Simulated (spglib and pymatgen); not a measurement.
HfZrC₂ in P4/mmm

Space group P4/mmm (No. 123); a = 3.3063 Å, b = 3.3063 Å, c = 4.6679 Å, α = 90.00°, β = 90.00°, γ = 90.00°

| atom | site | symmetry | x | y | z |
|---|---|---|---|---|---|
| Zr | 1d | 4/mmm | 0.5000 | 0.5000 | 0.5000 |
| Hf | 1a | 4/mmm | 0.0000 | 0.0000 | 0.0000 |
| C | 1b | 4/mmm | 0.0000 | 0.0000 | 0.5000 |
| C | 1c | 4/mmm | 0.5000 | 0.5000 | 0.0000 |

**Question.** Do the factor-group analysis of the Γ-point phonons.

**Answer.** Point group 4/mmm, 4 atoms in the primitive cell, 12 modes. Γ = 4A2u + 4Eu. Acoustic: A2u + Eu. IR active: 3A2u + 3Eu. Raman active: none. Silent: none. (Labels as in phonopy's character tables, standard setting.)

Structure: Materials Project mp-1224170, relaxed with DFT. Analysis: spglib and pymatgen, 0.01 Å.
